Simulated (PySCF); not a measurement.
Gas-phase reaction: SnO + OH → SnO2 + H

Method: PySCF energies plus ideal-gas RRHO corrections (1 bar). † marks an energy on the PBE0/def2-TZVP geometry and frequencies; other levels use their own. MP2 and CCSD(T) freeze the core. Open shells (unrestricted): OH (multiplicity 2), H (multiplicity 2); the rest are closed-shell singlets. Spin-orbit splitting is ignored; it lowers the true energy and changes the entropy of OH. Sn: scalar-relativistic def2 core potential, no spin-orbit coupling. SnO2: computed as isolated molecules; such fragments, hydroxides, amides, oligomers or adducts are transient or little studied in the gas. MP2 isn't extrapolated to the basis-set limit. CCSD(T) isn't extrapolated to the basis-set limit. Warning, large T1 diagnostic: SnO, SnO2 (CCSD(T)/def2-SVP†, CCSD(T)/def2-TZVPP†).

```csv
level,"ΔH°(298 K), kJ"
BLYP/def2-TZVP†,172
CCSD(T)/def2-SVP†,___
CCSD(T)/def2-TZVPP†,194
HF/def2-TZVP†,296
MP2/def2-SVP†,189
PBE/def2-SVP,164
PBE0/def2-QZVP†,___
PBE0/def2-SVP†,218
PBE0/def2-TZVP,___
ωB97M-V/def2-TZVP†,___
```

Task: Fill in the missing entries.

Result: 
- CCSD(T)/def2-SVP†, ΔH°(298 K), kJ: 232
- PBE0/def2-QZVP†, ΔH°(298 K), kJ: 189
- PBE0/def2-TZVP, ΔH°(298 K), kJ: 187
- ωB97M-V/def2-TZVP†, ΔH°(298 K), kJ: 199
